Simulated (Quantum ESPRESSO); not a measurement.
**Electric field gradients in NaLaTiO4**

```yaml
crystal:
  lattice:
    - [3.78824, 0.00000, 0.00000]
    - [0.00000, 3.78824, 0.00000]
    - [0.00000, 0.00000, 13.21042]
  atoms:
    - { symbol: Na, position: [0.50000, 0.00000, 0.58331] }
    - { symbol: Na, position: [0.00000, 0.50000, 0.41669] }
    - { symbol: La, position: [0.00000, 0.50000, 0.10919] }
    - { symbol: La, position: [0.50000, 0.00000, 0.89081] }
    - { symbol: Ti, position: [0.50000, 0.00000, 0.27496] }
    - { symbol: Ti, position: [0.00000, 0.50000, 0.72504] }
    - { symbol: O, position: [0.00000, 0.50000, 0.93070] }
    - { symbol: O, position: [0.50000, 0.00000, 0.06930] }
    - { symbol: O, position: [0.00000, 0.50000, 0.59188] }
    - { symbol: O, position: [0.50000, 0.00000, 0.40812] }
    - { symbol: O, position: [0.00000, 0.00000, 0.23867] }
    - { symbol: O, position: [0.50000, 0.50000, 0.23867] }
    - { symbol: O, position: [0.50000, 0.50000, 0.76133] }
    - { symbol: O, position: [0.00000, 0.00000, 0.76133] }
```
The geometry is a computed Materials Project entry, not a measured one. It is NaLaTiO4 in P4/nmm; whether this form has been observed was not checked. Stability against distortions was not tested. Forces on the atoms reach 0.27 eV/Å at this level. The run has no spin polarisation.

Computed: field gradients by PBE PAW (JTH datasets; density from pw.x of a modified build of Quantum ESPRESSO, gradients reconstructed from it by a script), 30 Ha, k-mesh 6×6×2 through Γ.

```json
[
 {"site": "Na (atoms 1, 2)", "site symmetry": "4mm", "Vzz (10²¹ V/m²)": "-0.51", "η_Q": "0.00", "∣C_Q∣ (MHz)": "1.29 (²³Na)"},
 {"site": "La (atoms 3, 4)", "site symmetry": "4mm", "Vzz (10²¹ V/m²)": "-15.61", "η_Q": "0.00", "∣C_Q∣ (MHz)": "75.5 (¹³⁹La)"},
 {"site": "Ti (atoms 5, 6)", "site symmetry": "4mm", "Vzz (10²¹ V/m²)": "1.84", "η_Q": "0.00", "∣C_Q∣ (MHz)": "13.4 (⁴⁷Ti)"},
 {"site": "O1 (atoms 7, 8)", "site symmetry": "4mm", "Vzz (10²¹ V/m²)": "-2.03", "η_Q": "0.00", "∣C_Q∣ (MHz)": "1.26 (¹⁷O)"},
 {"site": "O2 (atoms 9, 10)", "site symmetry": "4mm", "Vzz (10²¹ V/m²)": "-1.69", "η_Q": "0.00", "∣C_Q∣ (MHz)": "1.05 (¹⁷O)"},
 {"site": "O3 (atoms 11, 12, 13, 14)", "site symmetry": "2mm", "Vzz (10²¹ V/m²)": "1.98", "η_Q": "0.57", "∣C_Q∣ (MHz)": "1.23 (¹⁷O)"}
]
```

Quadrupole moments taken as inputs (sizes, barn, from the tables of PySCF and pymatgen): ²³Na 0.104, ¹³⁹La 0.2, ⁴⁷Ti 0.302, ¹⁷O 0.0256.

Principal values are ordered |Vxx| ≤ |Vyy| ≤ |Vzz|, η = (Vxx − Vyy)/Vzz, and C_Q = eQVzz/h is given by its size. Cores are frozen. Against all-electron runs on small test molecules, this scheme's |Vzz| missed by −2 to +6 % on O. Na, La, Ti had no test against all-electron runs. Spin–orbit coupling is left out, a limit on La.
